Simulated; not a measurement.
This concerns the formation energy of SnSe (NiAs type, P6₃/mmc) from the elements. Reaction: Se (P3₁21) + Sn (white tin) → SnSe (NiAs type). A negative value means that the right-hand side lies lower. The value is per atom of the solid.

SnSe (NiAs type, P6₃/mmc), 4 atoms in the cell; this is a structure built by hand that this text hasn't matched to a measured one; metallic (partly filled levels) with PBE, k-point mesh 12×12×6 on the run's own vectors.
```xyz
4
Lattice="4.0712 0.0000 0.0000 -2.0356 3.5257 0.0000 0.0000 0.0000 7.5089" Properties=species:S:1:pos:R:3 pbc="T T T"
Sn     0.0000     0.0000     0.0000
Se     0.0000     2.3505     1.8772
Se     2.0356     1.1752     5.6317
Sn     0.0000     0.0000     3.7545
```

Se (P3₁21), 3 atoms in the cell, k-point mesh 12×12×8 on the run's own vectors. Conventional cell: a = 4.066 Å, b = 4.066 Å, c = 5.130 Å, α = 90.00°, β = 90.00°, γ = 120.00°.

Sn (white tin, I4₁/amd), 2 atoms in the cell, k-point mesh 22×22×22 on the run's own vectors. Conventional cell: a = 5.8627 Å, b = 5.8627 Å, c = 3.1682 Å, α = 90.00°, β = 90.00°, γ = 90.00°.

Computed with an electronic-structure code (plane waves, PAW), its PAW set soft_1, cutoff 420 eV, 500 eV for r2SCAN. The structures are at rest with PBE+D3(BJ); other levels are single points on them. Neutral cells; Fermi-Dirac smearing of at most 0.10 eV in the solids, energies taken to zero width. The lattices are those relaxed with PBE+D3(BJ), so at other levels the solids can be strained, which adds to the spread. A dispersion term (D3(BJ), or D4 for r2SCAN) was computed beside these levels and is taken off wherever the name lacks it. Space groups of crystals are read within 0.01 Å. Nuclei at rest; no vibrational terms. Spin-orbit coupling is left out.

### Question
Estimate the value that r2SCAN+D4 returns for this input.

### Answer
-0.41 eV/atom, for Se (P3₁21) + Sn (white tin) → SnSe (NiAs type).

### Question
How does the value move with the functional?

### Answer
```tsv
Method	value (eV/atom)	less r2SCAN+D4
PBE	-0.40	0.01
r2SCAN	-0.42	-0.01
```

The levels shown span only 0.02 eV/atom, too little to tell them apart.

The program is a first-principles code.
